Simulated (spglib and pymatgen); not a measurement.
Space group I4/mcm (No. 140); a = 6.1395 Å, b = 6.1395 Å, c = 11.0555 Å, α = 90.00°, β = 90.00°, γ = 90.00°

| atom | site | symmetry | x | y | z |
|---|---|---|---|---|---|
| K | 4a | 422 | 0.0000 | 0.0000 | 0.2500 |
| Br | 4d | m.mm | 0.0000 | 0.5000 | 0.0000 |
| F | 16l | ..m | 0.1560 | 0.3440 | 0.1227 |

**Question.** Which reflections appear in the electron diffraction pattern down [001]?

**Answer.** one of each Friedel pair, out to 0.69 1/Å (kinematic intensities, thin crystal, no double diffraction; above 0.5 % of the strongest):

```csv
hkl,g (1/Å),d (Å),I (%)
110,0.230,4.341,16
1 -1 0,0.230,4.341,16
200,0.326,3.070,77
020,0.326,3.070,77
220,0.461,2.171,100
2 -2 0,0.461,2.171,100
310,0.515,1.941,4.8
3 -1 0,0.515,1.941,4.8
130,0.515,1.941,4.8
1 -3 0,0.515,1.941,4.8
400,0.652,1.535,6.4
040,0.652,1.535,6.4
330,0.691,1.447,33
3 -3 0,0.691,1.447,33
```

Structure: Materials Project mp-23550, relaxed with DFT. (spglib and pymatgen; tolerance 0.01 Å.)
